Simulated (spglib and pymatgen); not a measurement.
This cell was written in a non-standard basis with a shifted origin.

```yaml
crystal:
  lattice:
    - [7.21666, 0.00000, 0.00000]
    - [-7.21666, 0.00000, -3.89116]
    - [3.60833, 6.24981, 0.00000]
  atoms:
    - { symbol: Ho, position: [0.81552, 0.14220, 0.76094] }
    - { symbol: Ho, position: [0.22294, 0.14220, 0.94610] }
    - { symbol: Ho, position: [0.40810, 0.14220, 0.35352] }
    - { symbol: Ni, position: [0.81552, 0.14220, 0.35352] }
    - { symbol: Ni, position: [0.64886, 0.64220, 0.68685] }
    - { symbol: Ni, position: [0.98219, 0.64220, 0.02018] }
    - { symbol: Sn, position: [0.05848, 0.64220, 0.61056] }
    - { symbol: Sn, position: [0.31552, 0.64220, 0.09648] }
    - { symbol: Sn, position: [0.57256, 0.64220, 0.35352] }
```

Find the space group, the conventional cell and the occupied Wyckoff positions.

Hexagonal, point group -6m2, Pearson symbol hP9; the primitive cell holds 9 atoms. Sites, in one of the equivalent choices of origin:

Space group P-62m (No. 189); a = 7.217 Å, b = 7.217 Å, c = 3.891 Å, α = 90.00°, β = 90.00°, γ = 120.00°

```tsv
atom	site	symmetry	x	y	z
Ho	3g	m2m	0.4074	0.4074	0.5000
Ni	1b	-62m	0.0000	0.0000	0.5000
Ni	2c	-6..	0.3333	0.6667	0.0000
Sn	3f	m2m	0.0000	0.2570	0.0000
```

Structure: Materials Project mp-1079003, relaxed with DFT. (spglib and pymatgen; tolerance 0.01 Å.)
